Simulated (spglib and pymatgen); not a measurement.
```cif
data_AuPdSn2
_chemical_formula_sum 'Sn2 Pd1 Au1'
_space_group_name_H-M_alt 'P-3m1'
_space_group_IT_number 164
_space_group_name_Hall '-P 3 2"'
_cell_length_a 4.16302
_cell_length_b 4.16302
_cell_length_c 5.69830
_cell_angle_alpha 90.000
_cell_angle_beta 90.000
_cell_angle_gamma 120.000
loop_
_atom_site_label
_atom_site_type_symbol
_atom_site_symmetry_multiplicity
_atom_site_Wyckoff_symbol
_atom_site_fract_x
_atom_site_fract_y
_atom_site_fract_z
_atom_site_occupancy
Sn1 Sn 2 d 0.33333 0.66667 0.23547 1
Pd1 Pd 1 a 0.00000 0.00000 0.00000 1
Au1 Au 1 b 0.00000 0.00000 0.50000 1
```

Question: Decompose the zone-centre vibrations into irreducible representations and say which are IR or Raman active.

Answer: Point group -3m, 4 atoms in the primitive cell, 12 modes. Γ = A1g + Eg + 3A2u + 3Eu. Acoustic: A2u + Eu. IR active: 2A2u + 2Eu. Raman active: A1g + Eg. Silent: none. (Labels as in phonopy's character tables, standard setting.)

The structure is the DFT-relaxed one (GGA, GGA+U or r2SCAN) of Materials Project entry mp-1218970. Worked out with spglib and pymatgen to 0.01 Å.
